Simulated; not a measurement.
Unnamed-code run on Al2Cu (I4/mcm, 6 atoms in the cell): self-consistent single point.

Method of the run: PBE-D4, PAW files (plane waves; the unnamed code).

```
CELL_PARAMETERS angstrom
     -3.02529     3.02529     2.41379
      3.02529    -3.02529     2.41379
      3.02529     3.02529    -2.41379
ATOMIC_POSITIONS crystal
  Al 0.84139 0.65861 0.50000
  Al 0.15861 0.34139 0.50000
  Al 0.65861 0.15861 0.81722
  Al 0.34139 0.84139 0.18278
  Cu 0.25000 0.25000 0.00000
  Cu 0.75000 0.75000 0.00000
```

Reference input (self-consistent single point, DFT, PBE, plane waves, PAW files): kpoints.mp_grid.grid = 7 7 7; hamiltonian.xc = pbe; hamiltonian.pseudopotentials = {kind: paw} (the program's default PAW files); scf.occupations.method = cold; scf.occupations.width = 0.136 eV. This run's input differs from it in these lines:

```diff
@@ -17,2 +17,3 @@
   xc: pbe
+  dispersion: d4
   pseudopotentials: { paw: { folder: ./paw }, kind: paw }
```

The program printed (abridged):

```
SCF iter   1: F=—  HF=-15411.135226 eV  |F-HF|=—  |Δ(HF+E_count)|=         —  Δρ=3.59e-1  dr2=8.54e1  ethr=3.10e-3  ⟨swp⟩=7.5  Hψ=5927  notcnv=0
all-band conjugate gradients solve this SCF's bands
preconditioner: auto → Kerker (q_TF=auto, 2.481 Å⁻¹)
SCF iter   2: F=—  HF=-15405.130719 eV  |F-HF|=—  |Δ(HF+E_count)|=    6.00e0  S|Δr|=    0.00e0  Δρ=1.07e-1  dr2=9.87e0  ethr=3.10e-3  ⟨swp⟩=2.3  Hψ=2780  notcnv=0  defer=44
   [... lines left out ...]
SCF iter   7: F=—  HF=-15403.772856 eV  |F-HF|=—  |Δ(HF+E_count)|=   1.97e-4  S|Δr|=    0.00e0  Δρ=1.27e-4  dr2=1.66e-5  ethr=1.54e-6  ⟨swp⟩=2.1  Hψ=1762  notcnv=0  defer=43
SCF iter   8: F=—  HF=-15403.772842 eV  |F-HF|=—  |Δ(HF+E_count)|=   1.39e-5  S|Δr|=    0.00e0  Δρ=1.84e-5  dr2=2.42e-7  ethr=3.31e-8  ⟨swp⟩=2.0  Hψ=2193  notcnv=0  defer=43
SCF iter   9: F=-15403.772843 eV  HF=-15403.772843 eV  |F-HF|=7.21e-9  |Δ(HF+E_count)|=   1.79e-6  S|Δr|=    0.00e0  Δρ=4.95e-6  dr2=1.67e-8  ethr=2.00e-10  ⟨swp⟩=9.1  Hψ=5285  notcnv=0
SCF 1 converged in 9 iterations: F = -15403.772843 eV  dr2 = 1.67e-8
Stability not checked (fill_not_monotonic)
Free energy (F): -15403.772843 eV
Internal energy: -15403.780863 eV  (E = F + TS)
E sigma→0 (E₀):  -15403.775517 eV
Entropy (-TS):   0.008020 eV (1.337 meV/atom)
Fermi energy:    10.444967 eV
--- Forces (eV/Å), atoms counted from 1 ---
  atom   1  Al    -0.05229112     0.05229112     0.00000000
  atom   2  Al     0.05229112    -0.05229112     0.00000000
  atom   3  Al    -0.05229112    -0.05229112     0.00000000
  atom   4  Al     0.05229112     0.05229112     0.00000000
  atom   5  Cu     0.00000000     0.00000000     0.00000000
  atom   6  Cu     0.00000000    -0.00000000     0.00000000
--- Stress (GPa, compression-positive) ---
       -3.857310      -0.000000      -0.000000
       -0.000000      -3.857310      -0.000000
        0.000000      -0.000000      -0.786252
  P = ⅓ Tr σ = -2.8336 GPa (-28.336 kbar)
  The stress holds the Pulay correction. Without it, at fixed plane waves, as pw.x and ABINIT print it: P = -2.8840 GPa
```

The run converged in 9 iterations. Against the reference run the pressure goes from 1.37 to -2.83 GPa and the largest force goes from 0.065 to 0.074 eV/Å.

The starting cell comes from a database of computed structures (which also holds hypothetical and non-ambient phases and stackings), without a prior relaxation at this level. Its lattice was rescaled by a random factor within 2.5 % of one. Spin polarisation is off. The unnamed code's pressure includes its estimate of the finite-basis (Pulay) stress.

Keys are those of the unnamed code.
